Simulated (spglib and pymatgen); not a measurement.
```yaml
crystal:
  lattice:
    - [3.94583, 0.00000, 0.00000]
    - [0.00000, 5.61473, 0.00000]
    - [0.00000, 0.00000, 7.94472]
  atoms:
    - { symbol: Sm, position: [0.50000, 0.50000, 0.25526] }
    - { symbol: Sm, position: [0.50000, 0.50000, 0.74474] }
    - { symbol: Sm, position: [0.00000, 0.00000, 0.50000] }
    - { symbol: Tm, position: [0.00000, 0.00000, 0.00000] }
    - { symbol: S, position: [0.00000, 0.50000, 0.50000] }
    - { symbol: S, position: [0.50000, 0.00000, 0.76396] }
    - { symbol: S, position: [0.50000, 0.00000, 0.23604] }
    - { symbol: S, position: [0.00000, 0.50000, 0.00000] }
```

**Question.** Give the reciprocal lattice vectors (with 2π) and the volume of the Brillouin zone.

**Answer.** rows in 1/Å:
```
1.5924  0.0000  0.0000
0.0000  1.1191  0.0000
0.0000  0.0000  0.7909
```

Zone volume 1.409 Å⁻³.

**Question.** How many irreducible k-points remain of a Γ-centred 6×4×3 mesh, with time reversal?

**Answer.** 24 of 72.

The structure is the DFT-relaxed one (GGA, GGA+U or r2SCAN) of Materials Project entry mp-1219179. By spglib and pymatgen, symprec 0.01 Å.
